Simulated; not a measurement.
Worked example: self-consistent single point of FePt (P4mm, 2 atoms in the cell) in the unnamed code.

Method: PBE (plane waves, PAW; the unnamed code).

```
FePt
1.0
    2.73360     0.00000     0.00000
    0.00000     2.73360     0.00000
    0.00000     0.00000     3.72855
Fe Pt
1 1
Cartesian
  0.00000   0.00000   0.05000
  1.36680   1.36680   1.86427
```
Moments meant for the start (each program seeds them in its own way; μB, in the order of the atoms Fe Pt): 3.0 0.0.

Reference input (self-consistent single point, DFT, PBE, plane waves, default PAW files): basis.ecutwfc = 420 eV; kpoints.mp_grid.grid = 12 12 9; hamiltonian.xc = pbe; hamiltonian.pseudopotentials = {kind: paw} (the program's default PAW files); magnetization.spin_polarized = true; scf.occupations.method = gaussian; scf.occupations.width = 0.1 eV. This run's input differs from it in these lines:

Input for the unnamed code:
```diff
@@ -12,3 +12,3 @@
   mp_grid:
-    grid: [12, 12, 9]
+    grid: [20, 20, 15]
 hamiltonian:
@@ -21,4 +21,4 @@
   occupations:
-    method: gaussian
-    width: 0.1 eV
+    method: fermi_dirac
+    width: 0.3 eV
 output:
```

Output (repeated stretches shortened):

```
SCF iter   1: F=—  HF=-17004.394233 eV  |F-HF|=—  |Δ(HF+E_count)|=         —  Δρ=6.91e-2 (↑5.06e-2 ↓6.91e-2)  dr2=5.02e0  dr2_m=1.31e-1  M=2.587 μB ∫|m|=2.659 μB  β_m=0.30  ethr=3.10e-3  ⟨swp⟩=4.1  Hψ=91901  notcnv=0
Mixer restart at iter 1: flushing history
all-band conjugate gradients solve this SCF's bands
preconditioner: auto → none
   [... lines left out ...]
iter 13 met the thresholds in force, and the SCF goes on: an eigenvalue changes by 0.51 meV, over its tolerance of 0.50 meV (output.eigenvalues, Limitations)
SCF iter  13: F=-17004.206593 eV  HF=-17004.206593 eV  |F-HF|=9.58e-9  |Δ(HF+E_count)|=   5.41e-9  Δρ=4.41e-6 (↑1.25e-6 ↓4.41e-6)  dr2=1.06e-8  dr2_m=9.03e-10  M=3.095 μB ∫|m|=3.235 μB  β_m=0.86  ethr=1.09e-10  ⟨swp⟩=2.1  Hψ=73108  notcnv=0
SCF iter  14: F=-17004.206593 eV  HF=-17004.206593 eV  |F-HF|=4.62e-10  |Δ(HF+E_count)|=  4.62e-10  Δρ=1.00e-6 (↑2.66e-7 ↓1.00e-6)  dr2=5.31e-10  dr2_m=6.89e-11  M=3.095 μB ∫|m|=3.235 μB  ethr=3.11e-11  ⟨swp⟩=1.4  Hψ=57999  notcnv=0
SCF 1 converged in 14 iterations: F = -17004.206593 eV  dr2 = 5.31e-10
an eigenvalue changed by more than its tolerance at an iteration that met the thresholds in force, so the SCF went on 1 time …
Magnetization: 3.0951 μB (18.5476 up, 15.4524 down)
Absolute magnetization: 3.2356 μB (∫|ρ↑−ρ↓|, with the PAW one-centre terms)
Spin contamination: 0.0978 ħ² per cell (⟨S²⟩ above its minimum at these occupations)
Per-site moments (μB) at R_I (Å): [(2.817851858056893, 1.0935435105352196), (0.31863058944721784, 1.0935435105352196)]
Free energy (F): -17004.206593 eV
Internal energy: -17003.598491 eV  (E = F + TS)
E sigma→0 (E₀):  -17003.902542 eV
Entropy (-TS):   -0.608102 eV (-304.051 meV/atom)
Fermi energy:    20.376084 eV
--- Forces (eV/Å), atoms counted from 1 ---
  atom   1  Fe    -0.00000000    -0.00000000    -0.40108835
  atom   2  Pt     0.00000000     0.00000000     0.40108997
--- Stress (GPa, compression-positive) ---
        2.115332      -0.000000       0.000000
       -0.000000       2.115332      -0.000000
        0.000000      -0.000000       2.187186
  P = ⅓ Tr σ = 2.1393 GPa (21.393 kbar)
  The stress holds the Pulay correction. Without it, at fixed plane waves, as pw.x and ABINIT print it: P = 2.0574 GPa
```

The run converged in 14 iterations. Against the reference run the free energy goes down by 129 meV/atom, the pressure goes from 1.76 to 2.14 GPa, the largest force goes from 0.433 to 0.401 eV/Å and the size of the net moment goes from 1.65 to 1.55 μB/atom.

The starting cell has typed, rounded lattice constants, without a prior relaxation at this level. Its lattice was rescaled by up to half a per cent. One atom was moved a little off its site on purpose. The magnetic order is the one reached from the typed start; others were not searched systematically. The unnamed code's pressure includes its estimate of the finite-basis (Pulay) stress.

Cost on one core of a shared machine: roughly 80 s.
